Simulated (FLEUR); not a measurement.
FLEUR run on AlN (P6_3mc, 4 atoms in the cell): self-consistent single point.

Method of the run: PBEsol, all-electron FLAPW (FLEUR), scalar-relativistic valence.

```
AlN
1.0
    3.12859     0.00000     0.00000
   -1.56429     2.70944     0.00000
    0.00000     0.00000     5.01696
Al N
2 2
Direct
  0.66667   0.33333   0.49929
  0.33333   0.66667   0.99929
  0.66667   0.33333   0.88071
  0.33333   0.66667   0.38071
```

Reference input (self-consistent single point, DFT, PBE, all-electron FLAPW (FLEUR), scalar-relativistic valence): Kmax = 4.6 1/bohr; GmaxXC = 13.8 1/bohr; xcFunctional = pbe; jspins = 1; l_soc = F; mode = hist; fermiSmearingEnergy = 0.00073499 Htr; mesh (inpgen div1-3) = 10 10 6; inpgen gamma flag = true; Gmax = 13.8 1/bohr; numbands = 0; maxIterBroyd = 15. This run's input differs from it in these lines:

```diff
@@ -16,2 +16,3 @@
 &comp jspins=1 /
+&exco xctyp='PBEs' /
 &kpt div1=10 div2=10 div3=6 gamma=t /
@@ -28,3 +29,3 @@
       <coreElectrons ctail="T" frcor="F" kcrel="0" coretail_lmax="0"/>
-      <xcFunctional name="pbe" relativisticCorrections="F"/>
+      <xcFunctional name="PBEs" relativisticCorrections="F"/>
       <magnetism jspins="1"/>
```

Output (repeated stretches shortened):

```
 Iteration:     1   Distance:      26.25124201 me/bohr^3
 Iteration:     2   Distance:      22.76383139 me/bohr^3
 Iteration:     3   Distance:       8.09826197 me/bohr^3
 Iteration:     4   Distance:       4.66441336 me/bohr^3
 Iteration:     5   Distance:       0.69144275 me/bohr^3
   [... 5 lines left out ...]
 Iteration:    11   Distance:       0.00054474 me/bohr^3
 Iteration:    12   Distance:       0.00004662 me/bohr^3
 Iteration:    13   Distance:       0.00014348 me/bohr^3
 Iteration:    14   Distance:       0.00000977 me/bohr^3
 Reset of history
 Run finished successfully
 Stop message:
   Structural relaxation: new displacements generated

[file out, last iteration]
             iter=     15
[...]
          total density-effective poten   -9.0528441091E+02
          total charge density-energy d   -4.9813529579E+01
 Updated energy parameters for spin:           1
[...]
 fermi energy and band-weighting factors:

[...]
FERMIE:
          first approx. to ef    (T=0)  :   0.235937 htr   (energy of the highest occ. eigenvalue)
          number of occ. states  (T=0)  :        448
          first approx. to seigv (T=0)  :   0.708816 htr
          sum of weights of occ. states :   8.000000
          sum of semicore charge        :   0.000000 e
FERHIS:  Fermi-Energy by histogram:
          bandgap                     :   0.146611 htr
   [... lines left out ...]
          charge neutrality (T=0)     :   0.000000    (zero if the highest occ. eigenvalue is "entirely" occupied)
 Direct bandgap for spin            1 :   0.14661064793852158       Htr
 ---->    free energy=                      -594.0182826483 htr
   [... lines left out ...]
      extrapolation for T->0
 ---->    total electron energy=            -594.0182826483 htr
 ***** TOTAL FORCES ON ATOMS *****
 TOTAL FORCE FOR ATOM TYPE=  1  X= -2.956   Y=  1.707   Z=  4.734
                       FX_TOT= 0.000000 FY_TOT= 0.000000 FZ_TOT=-0.000130
 TOTAL FORCE FOR ATOM TYPE=  2  X= -2.956   Y=  1.707   Z= -1.131
                       FX_TOT= 0.000000 FY_TOT= 0.000000 FZ_TOT= 0.000096
```

The run converged in 14 iterations. FLEUR gives forces in its relaxation mode, with a further iteration, so its stop message speaks of a relaxation. Against the reference run the gap on the mesh goes from 4.066 to 3.989 eV.

The starting cell comes from a database of computed structures (which also holds hypothetical and non-ambient phases and stackings), without a prior relaxation at this level. Values depend on the basis (sphere radii, cutoffs, local orbitals), which need not be converged.

Cost on one core of a shared machine: roughly 2 min.
